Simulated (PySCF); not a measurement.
SMILES [CH3][GeH2][OH], singlet, B3LYP/def2-SVP optimised geometry.

```
9

Ge    -0.47    -1.12     0.00
C     -1.16    -2.10     1.55
O     -1.08     0.58     0.00
H     -1.02    -1.69    -1.32
H      1.08    -1.12     0.00
H     -0.79    -1.67     2.49
H     -0.83    -3.15     1.50
H     -2.26    -2.08     1.56
H     -0.69     1.12     0.70
```

Density from B3LYP/def2-TZVP (PySCF 2.14.0) at that geometry.

Minimum of the electron density along straight lines between bonded atoms, close to the bond critical point (lines longer than 1.1 times the sum of covalent radii, or with two minima, are not listed):

```
bond    length / Å  ρ at the minimum / e bohr⁻³  ∇²ρ there / e bohr⁻⁵  position (fraction from the first atom)
------  ----------  ---------------------------  --------------------  ---------------------------------------
Ge1–C2       1.963                        0.127                   [?]                                     0.47
Ge1–O3       1.797                        0.137                  0.59                                     0.47
Ge1–H4       1.540                        0.134                  0.05                                     0.59
Ge1–H5       1.551                        0.131                  0.05                                     0.59
C2–H6        1.101                        0.269                 -0.89                                     0.64
C2–H7        1.102                        0.268                 -0.88                                     0.64
C2–H8        1.100                        0.270                 -0.89                                     0.64
O3–H9        0.966                          [?]                   [?]                                     0.80
```

Q: Complete the blanks.

A: 
- Ge1–C2, ∇²ρ there / e bohr⁻⁵: 0.08
- O3–H9, ρ at the minimum / e bohr⁻³: 0.355
- O3–H9, ∇²ρ there / e bohr⁻⁵: -2.32
